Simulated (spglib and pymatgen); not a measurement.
```
CELL_PARAMETERS angstrom
      0.00000     5.69982     5.69982
      5.69982     0.00000     5.69982
      5.69982     5.69982     0.00000
ATOMIC_POSITIONS crystal
  Cs 0.75000 0.75000 0.75000
  Cs 0.25000 0.25000 0.25000
  Li 0.50000 0.50000 0.50000
  Pr 0.00000 0.00000 0.00000
  Br 0.74463 0.25537 0.25537
  Br 0.25537 0.74463 0.74463
  Br 0.25537 0.74463 0.25537
  Br 0.74463 0.25537 0.74463
  Br 0.25537 0.25537 0.74463
  Br 0.74463 0.74463 0.25537
```

### Question
Give it as an XYZ file.

### Answer

```xyz
10
Lattice="0.0000 5.6998 5.6998 5.6998 0.0000 5.6998 5.6998 5.6998 0.0000" Properties=species:S:1:pos:R:3 pbc="T T T"
Cs     8.5497     8.5497     8.5497
Cs     2.8499     2.8499     2.8499
Li     5.6998     5.6998     5.6998
Pr     0.0000     0.0000     0.0000
Br     2.9111     5.6998     5.6998
Br     8.4885     5.6998     5.6998
Br     5.6998     2.9111     5.6998
Br     5.6998     8.4885     5.6998
Br     5.6998     5.6998     2.9111
Br     5.6998     5.6998     8.4885
```

Coordinates from mp-1111839 of the Materials Project (computed, not measured). Analysis: spglib and pymatgen, 0.01 Å.
